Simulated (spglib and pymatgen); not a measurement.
A powder of CsTi$_{6}$O$_{12}$ is tetragonal.

Simulated powder pattern, Mo Kα, λ = 0.71073 Å (kinematic, ideal powder, no thermal factors, no anomalous dispersion; the 18 strongest lines at most, above 1 %, up to 2θ = 45°):

```csv
2θ (°),I/Imax (%)
6.05,8.1
9.16,7.5
10.74,22
11.20,22
12.12,18
12.53,100
14.49,10
15.54,18
16.38,38
17.75,19
18.22,33
20.01,8.6
20.27,7.1
21.44,25
23.90,24
25.55,32
29.11,23
30.47,11
```

### Question
Index the lines and give the lattice centring and cell parameters.

### Answer
Centring I, a = b = 10.299 Å, c = 8.900 Å, α = β = γ = 90.00°. Lines: 6.05° (101), 9.16° (002), 10.74° (112), 11.20° (220), 12.12° (202), 12.53° (130)+(310), 14.49° (222), 15.54° (312)+(132), 16.38° (123)+(213), 17.75° (240)+(420), 18.22° (303), 20.01° (422)+(242), 20.27° (510)+(150), 21.44° (413)+(143), 23.90° (600), 25.55° (253)+(523), 29.11° (543)+(453), 30.47° (730)+(370). The structure behind the pattern has space group I4/m (No. 87); the lines alone need not fix it.

The structure is the DFT-relaxed one (GGA, GGA+U or r2SCAN) of Materials Project entry mp-867568. Worked out with spglib and pymatgen to 0.01 Å.
